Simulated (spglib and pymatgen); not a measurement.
## Sm structure problem

This cell was written in a non-standard basis with a shifted origin.

```yaml
crystal:
  lattice:
    - [-3.64969, 0.00000, 11.72086]
    - [-1.82484, 3.16072, 11.72086]
    - [-3.64969, 0.00000, -11.72086]
  atoms:
    - { symbol: Sm, position: [0.08733, 0.08879, 0.35426] }
    - { symbol: Sm, position: [0.21233, 0.42212, 0.56259] }
    - { symbol: Sm, position: [0.58733, 0.08879, 0.85426] }
    - { symbol: Sm, position: [0.83733, 0.75546, 0.27092] }
    - { symbol: Sm, position: [0.33733, 0.75546, 0.77092] }
    - { symbol: Sm, position: [0.71233, 0.42212, 0.06259] }
    - { symbol: Sm, position: [0.46233, 0.42212, 0.31259] }
    - { symbol: Sm, position: [0.96233, 0.42212, 0.81259] }
```

Question: What is the symmetry of this crystal? Give space group, standard cell and sites.

Answer: Hexagonal, point group 6/mmm, Pearson symbol hP4; the primitive cell holds 4 atoms. Sites, in one of the equivalent choices of origin:

Space group P6₃/mmc (No. 194); a = b = 3.6497 Å, c = 11.7209 Å, α = β = 90.00°, γ = 120.00°

```json
[
 {"atom": "Sm", "site": "2a", "symmetry": "-3m.", "x": "0.0000", "y": "0.0000", "z": "0.0000"},
 {"atom": "Sm", "site": "2c", "symmetry": "-6m2", "x": "0.3333", "y": "0.6667", "z": "0.2500"}
]
```

Structure: Materials Project mp-69, relaxed with DFT. Analysis: spglib and pymatgen, 0.01 Å.
